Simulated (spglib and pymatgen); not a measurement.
# Dy₄InIr structure problem

An unreduced description of a crystal follows.

```
Dy4InIr
1.0
   -4.85904    -6.01063     5.73164
   16.09234    -4.16911     1.19328
    7.89934    -1.29365     5.34009
Dy In Ir
16 4 4
Cartesian
  9.13376  -3.09575   2.83806
 13.01324  -7.32732   6.67712
 10.97881 -10.07529   7.07233
 11.01120  -7.60629   9.67507
 -1.76392  -6.66359   6.10902
  5.90653  -4.08010   4.05764
 16.12937  -7.83763   8.78367
  6.13320  -6.80743   6.37746
 18.87931  -7.15435   6.82986
  7.85924  -8.98043   8.65126
 14.01176  -3.89460   6.13567
 13.98772  -6.35327   3.52306
  0.15287  -4.29252   3.84800
  2.99955  -5.70763   7.96353
 15.87039 -10.87637  10.37912
 17.14542  -4.99441   4.54960
  3.18322  -3.40336   2.45862
  9.56703  -7.21739   6.55211
 11.18004  -5.22211   4.64944
  8.46029  -4.26757   6.02601
 13.47371  -8.78421   9.06288
  0.95515  -5.86938   6.06077
 15.59322  -6.16238   6.56274
  5.40880  -6.59874   9.07151
```

Problem. Find the space group, the conventional cell and the occupied Wyckoff positions.

Solution. Cubic, point group -43m, Pearson symbol cF96; the primitive cell holds 24 atoms. Sites, in one of the equivalent choices of origin:

Space group F-43m (No. 216); a = 13.6081 Å, b = 13.6081 Å, c = 13.6081 Å, α = 90.00°, β = 90.00°, γ = 90.00°

```json
[
 {"atom": "Dy", "site": "16e", "symmetry": ".3m", "x": "0.8486", "y": "0.8486", "z": "0.8486"},
 {"atom": "Dy", "site": "24f", "symmetry": "2.mm", "x": "0.0000", "y": "0.0000", "z": "0.3088"},
 {"atom": "Dy", "site": "24g", "symmetry": "2.mm", "x": "0.0596", "y": "0.2500", "z": "0.2500"},
 {"atom": "In", "site": "16e", "symmetry": ".3m", "x": "0.0830", "y": "0.0830", "z": "0.0830"},
 {"atom": "Ir", "site": "16e", "symmetry": ".3m", "x": "0.6410", "y": "0.6410", "z": "0.6410"}
]
```

Structure: Materials Project mp-1213425, relaxed with DFT. (spglib and pymatgen; tolerance 0.01 Å.)
